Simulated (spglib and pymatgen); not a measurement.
# Ba3SiO: one structure

Ba$_{3}$SiO: orthorhombic, a = 7.6982 Å, b = 10.8088 Å, c = 7.5766 Å, α = 90.00°, β = 90.00°, γ = 90.00°.

Task: Give the spacings of the planes (2 -1 1) and (1 -1 0) and the angle between them.

Result: d(2 -1 1) = 3.271 Å, d(1 -1 0) = 6.270 Å, angle between normals 29.8°; both lie in the zone [1 1 -1].

Task: Compute d for (2 -1 0) and (1 1 -2) and their interplanar angle.

Result: d(2 -1 0) = 3.626 Å, d(1 1 -2) = 3.242 Å, angle between normals 72.8°; both lie in the zone [243].

Task: Give the spacings of the planes (-1 3 1) and (1 0 -1) and the angle between them.

Result: d(-1 3 1) = 2.997 Å, d(1 0 -1) = 5.400 Å, angle between normals 123.7°; both lie in the zone [-1 0 -1].

The structure is the DFT-relaxed one (GGA, GGA+U or r2SCAN) of Materials Project entry mp-755363. (spglib and pymatgen; tolerance 0.01 Å.)
